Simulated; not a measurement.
Worked example: self-consistent single point of SrF2 (Fm-3m, 3 atoms in the cell) in the unnamed code.

Method: HSE06, PAW files made with PBE (plane waves; the unnamed code).

```
SrF2
1.0
    0.00000     2.88073     2.88073
    2.88073     0.00000     2.88073
    2.88073     2.88073     0.00000
Sr F
1 2
Direct
  0.00000   0.00000   0.00000
  0.75000   0.75000   0.75000
  0.25000   0.25000   0.25000
```

Reference input (self-consistent single point, DFT, HSE06, plane waves, PAW files made with PBE): basis.ecutwfc = 30.9 Ry; kpoints.mp_grid.grid = 5 5 5; hamiltonian.xc = hse06; hamiltonian.pseudopotentials = {kind: paw} (an earlier, softer set of the program's PAW files); scf.occupations.method = gaussian; scf.occupations.width = 0.0015 Ry. This run's input differs from it in these lines:

Input for the unnamed code:
```diff
@@ -10,3 +10,3 @@
 basis:
-  ecutwfc: 30.9 Ry
+  ecutwfc: 27.9 Ry
 kpoints:
```

Output, abridged:

```
   [... inner SCF lines left out ...]
SCF 1 stopped early in 4 iterations: F = -5167.166447 eV  dr2 = 2.51e-3
Functional: x = pbe(κ = 0.804, μ = 0.2195149727645171) + 0.25 (exact − pbe) at short range (hse, ω = 0.20786987370883472 Å⁻¹), c = pbe(β = 0.06672455060314922); HSE06 as pw.x's `hse` composes it (authors' and Libxc's form: `xc: wpbeh`)
Exchange kernel: α = 0.2500, screened, ω = 0.2079 Å⁻¹, Wigner–Seitz truncation, v(0) = 1044.5543 eV·Å³, q-mesh 5×5×5, nearest image of the exchange supercell L = 20.37 Å, pair-density grid 18×18×18, without the augmentation charges, whose exchange [...]
SCF 2 stopped early in 5 iterations: F = -5169.511969 eV  dr2 = 1.99e-6
hybrid outer 1: dexx = +7.357e-3 eV, tail = 1.43e-5 eV
Exchange kernel: α = 0.2500, screened, ω = 0.2079 Å⁻¹, Wigner–Seitz truncation, v(0) = 1044.5543 eV·Å³, q-mesh 5×5×5, nearest image of the exchange supercell L = 20.37 Å, pair-density grid 18×18×18, without the augmentation charges, whose exchange [...]
SCF 3 converged in 5 iterations: F = -5169.512129 eV  dr2 = 6.01e-9
hybrid outer 2: dexx = +3.016e-7 eV, tail = 1.86e-8 eV, Δε = 1.39e-3 eV (about 5.51e-5 eV left of the loop's levels)
hybrid SCF converged: 2 outer / 10 inner (+4 warm-up), last move |dexx| = 3.02e-7 eV, tail = 1.86e-8 eV
Stability not checked (fock_operator)
Free energy (F): -5169.512130 eV
Frozen-core exchange: fock
Internal energy: -5169.512130 eV  (E = F + TS)
E sigma→0 (E₀):  -5169.512130 eV
Fermi energy:    6.206967 eV
--- Forces (eV/Å), atoms counted from 1 ---
  atom   1  Sr    -0.00000000     0.00000000     0.00000000
   [... zero for the other atoms too ...]
--- Stress (GPa, compression-positive) ---
        1.880107       0.000000       0.000000
        0.000000       1.880107       0.000000
        0.000000      -0.000000       1.880107
  P = ⅓ Tr σ = 1.8801 GPa (18.801 kbar)
  The stress holds the Pulay correction. Without it, at fixed plane waves, as pw.x and ABINIT print it: P = 0.7567 GPa
```

The run converged, with 14 iterations in all over 3 SCF loops. Against the reference run the free energy goes up by 7.5 meV/atom, the pressure hardly changes (1.91 to 1.88 GPa) and the gap on the mesh hardly changes (9.162 to 9.163 eV).

The starting cell comes from a database of computed structures (which also holds hypothetical and non-ambient phases and stackings), without a prior relaxation at this level. Its lattice was rescaled by a random factor within 2.5 % of one. The unnamed code's pressure includes its estimate of the finite-basis (Pulay) stress. Without the estimate this run gives 0.76 GPa. The cutoff lies below the one recommended for these files.

Cost on one core of a shared machine: roughly 30 s.
